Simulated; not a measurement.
A geometry optimisation was started from the structure below. Be2(CH3)4, start arrangement: two intended bridges, planar ring.

```xyz
18

Be     0.0000     0.0000    -1.2900
Be     0.0000     0.0000     1.2900
C      0.0000     0.0000    -3.0100
H      1.0275     0.0000    -3.3738
H     -0.5137    -0.8898    -3.3738
H     -0.5137     0.8898    -3.3738
C      0.0000     0.0000     3.0100
H     -1.0275     0.0000     3.3738
H      0.5137    -0.8898     3.3738
H      0.5137     0.8898     3.3738
C      1.3366     0.0000     0.0000
H      1.7005     0.0000     1.0275
H      1.7005    -0.8898    -0.5137
H      1.7005     0.8898    -0.5137
C     -1.3366     0.0000     0.0000
H     -1.7005     0.0000    -1.0275
H     -1.7005    -0.8898     0.5137
H     -1.7005     0.8898     0.5137
```
Charge 0, spin multiplicity 1.

Method: PBE-D3(BJ)/def2-TZVP, restricted.

After 7 energy evaluations the energy has fallen by 40.4 kcal/mol and the network of the start is kept, and the end is three-dimensional, 18 bonds (2 Be with 3 neighbours, 2 C with 4 neighbours, 2 C with 5 neighbours). The end point (C2h): first-order saddle, 85i cm⁻¹. The lowest imaginary mode moves mainly H16, H12, H4, H8, H14. The symmetry of the start probably held the run here.
Displaced along the imaginary mode, the structure relaxes by a further 1.81 kcal/mol and now the bonds are those of the previous point: three-dimensional, 18 bonds (2 Be with 3 neighbours, 2 C with 4 neighbours, 2 C with 5 neighbours) (now against before: sorted bond angles differing by up to 17°; Be–C–Be–C torsions 24/158° against 0/180°). The end point (C2v): minimum.

Final geometry:
Bond lengths (Å): Be1–C3 1.708, Be1–C11 1.844, Be1–C15 1.843, Be2–C7 1.708, Be2–C11 1.843, Be2–C15 1.844, C3–H4 1.102, C3–H5 1.102, C3–H6 1.106, C7–H8 1.102, C7–H9 1.102, C7–H10 1.106, C11–H12 1.108, C11–H13 1.098, C11–H14 1.108, C15–H16 1.108, C15–H17 1.098, C15–H18 1.108; angles (°): C3–Be1–C11 125.2, C3–Be1–C15 125.2, C11–Be1–C15 109.5, C7–Be2–C11 125.2, C7–Be2–C15 125.2, C11–Be2–C15 109.5, Be1–C3–H4 113.4, Be1–C3–H5 113.4, Be1–C3–H6 110.9, H4–C3–H5 107.1, H4–C3–H6 105.8, H5–C3–H6 105.7, Be2–C7–H8 113.4, Be2–C7–H9 113.4, Be2–C7–H10 110.9, H8–C7–H9 107.1, H8–C7–H10 105.8, H9–C7–H10 105.7, Be1–C11–Be2 65.6, Be1–C11–H12 135.2, Be1–C11–H13 114.4, Be1–C11–H14 81.5, Be2–C11–H12 81.6, Be2–C11–H13 114.5, Be2–C11–H14 135.1, H12–C11–H13 106.4, H12–C11–H14 104.3, H13–C11–H14 106.4, Be1–C15–Be2 65.6, Be1–C15–H16 81.6, Be1–C15–H17 114.5, Be1–C15–H18 135.1, Be2–C15–H16 135.2, Be2–C15–H17 114.4, Be2–C15–H18 81.5, H16–C15–H17 106.4, H16–C15–H18 104.3, H17–C15–H18 106.4.

Bonds are judged by distance (1.2 times the sum of covalent radii, 1.32 for bridging hydrogen, 1.5 where pieces are held stiffly; atoms across a flat four-ring of two O, N, S or halogen bridges, and doubly bridged s-block atoms, are not joined).
